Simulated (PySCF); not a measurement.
Gas-phase reaction: 2 BCl3 + 3 F2 ⇌ 2 BF3 + 6 Cl

Energies from PySCF (xtb for GFN2), thermal terms from the rigid-rotor harmonic-oscillator model, ideal gas at 1 bar. Table values come from the NASA 1993 polynomials. † marks an energy on the PBE0/def2-TZVP geometry and frequencies; other levels use their own. MP2 and CCSD(T) freeze the core. 6-31G* has spherical d functions here. Open shells (unrestricted): Cl (multiplicity 2, electronic degeneracy 6); the rest are closed-shell singlets. GFN2 has no spin-polarisation term. Spin-orbit splitting is ignored; it lowers the true energy and changes the entropy of Cl. MP2 isn't extrapolated to the basis-set limit; its ΔH°(298 K) is -852.8 kJ in def2-SVP and -753.2 kJ in def2-TZVPP. CCSD(T) isn't extrapolated to the basis-set limit; its ΔH°(298 K) is -832.1 kJ in def2-SVP and -772.7 kJ in def2-TZVPP. The harmonic model lacks anharmonicity and excited electronic states, which grow with temperature; levels with a mode under 35 cm⁻¹ are left out.

```csv
level,"ΔH°(298 K), kJ",minus table,"ΔG°(1600 K), kJ"
table,-737.6,-,-1255.2
CCSD(T)/def2-TZVPP†,-772.7,-35.1,-1317.6
GFN2-xTB,-370.5,367.1,-891.9
HF/6-31G*,-1413.5,-675.9,-1962.6
MP2/def2-SVP†,-852.8,-115.2,-1397.6
MP2/def2-TZVPP†,-753.2,-15.6,-1298.1
PBE/def2-SVP,-546.5,191.1,-1086.4
PBE0/def2-SVP†,-700.0,37.6,-1244.9
PBE0/def2-TZVP,-687.1,50.5,-1232.0
r2SCAN/def2-TZVP†,-670.3,67.3,-1215.2
ωB97X-V/def2-TZVP†,-688.3,49.3,-1233.2
```
